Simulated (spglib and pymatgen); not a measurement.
## Sc4Si2Pt7 in Pbam

Space group Pbam (No. 55); a = 6.510 Å, b = 16.281 Å, c = 3.995 Å, α = β = γ = 90.00°

```tsv
atom	site	symmetry	x	y	z
Sc	4g	..m	0.2854	0.4611	0.0000
Sc	4g	..m	0.0253	0.2089	0.0000
Si	4h	..m	0.3404	0.1923	0.5000
Pt	4g	..m	0.4082	0.1178	0.0000
Pt	4h	..m	0.0955	0.0790	0.5000
Pt	2d	..2/m	0.0000	0.5000	0.5000
Pt	4h	..m	0.2145	0.3313	0.5000
```

The cell is strained by +3 % along [110]; perpendicular directions and fractional coordinates are kept.

### Question
What space group results, and how do the sites split?

### Answer
Monoclinic, point group 2/m (order 4, from 8), Pearson symbol mP26. (No energy is implied.) Sites in one of the equivalent settings:

Space group P2/m (No. 10); a = 6.537 Å, b = 3.995 Å, c = 16.703 Å, α = 90.00°, β = 91.17°, γ = 90.00°

```csv
atom,site,symmetry,x,y,z
Sc,2m,m,0.2854,0.0000,0.5389
Sc,2m,m,0.2146,0.0000,0.0389
Sc,2m,m,0.4747,0.0000,0.2911
Sc,2m,m,0.0253,0.0000,0.7911
Si,2n,m,0.1596,0.5000,0.3077
Si,2n,m,0.6596,0.5000,0.1923
Pt,2m,m,0.0918,0.0000,0.3822
Pt,2m,m,0.5918,0.0000,0.1178
Pt,2n,m,0.4046,0.5000,0.4210
Pt,2n,m,0.9045,0.5000,0.0790
Pt,1e,2/m,0.5000,0.5000,0.0000
Pt,1f,2/m,0.0000,0.5000,0.5000
Pt,2n,m,0.2145,0.5000,0.6687
Pt,2n,m,0.2855,0.5000,0.1687
```

Coordinates from mp-1193821 of the Materials Project (computed, not measured). (spglib and pymatgen; tolerance 0.01 Å.)
